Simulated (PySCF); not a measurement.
Gas-phase reaction: 2 InH + 2 NH₃ = 2 InH₃ + N₂H₂

Computed with PySCF and rigid-rotor harmonic-oscillator thermochemistry at 1 bar. † marks an energy on the PBE0/def2-TZVP geometry and frequencies; other levels use their own. All species are closed-shell singlets. B3LYP is the form with VWN-RPA correlation. In: scalar-relativistic def2 core potential, no spin-orbit coupling. InH, InH₃: computed as isolated molecules; such fragments, hydroxides, amides, oligomers or adducts are transient or little studied in the gas. The harmonic model lacks anharmonicity and excited electronic states, which grow with temperature; levels with a mode under 35 cm⁻¹ are left out.

ΔH° and ΔS° at 298 K: B3LYP/def2-TZVP† 299 kJ, -124 J/K; BLYP/def2-TZVP† 303 kJ, -124 J/K; PBE/def2-SVP 252 kJ, -124 J/K.

Question: With the heat capacities included, give log10 K (1 bar) at 600, 1400, 1600, 1800, 2500 K from B3LYP/def2-TZVP†, BLYP/def2-TZVP†, PBE/def2-SVP.

Answer: 
| T (K) | B3LYP/def2-TZVP† | BLYP/def2-TZVP† | PBE/def2-SVP |
|---|---|---|---|
| 600 | -32.5 | -32.8 | -28.4 |
| 1400 | -17.2 | -17.3 | -15.4 |
| 1600 | -15.7 | -15.8 | -14.1 |
| 1800 | -14.5 | -14.6 | -13.1 |
| 2500 | -11.8 | -11.9 | -10.7 |
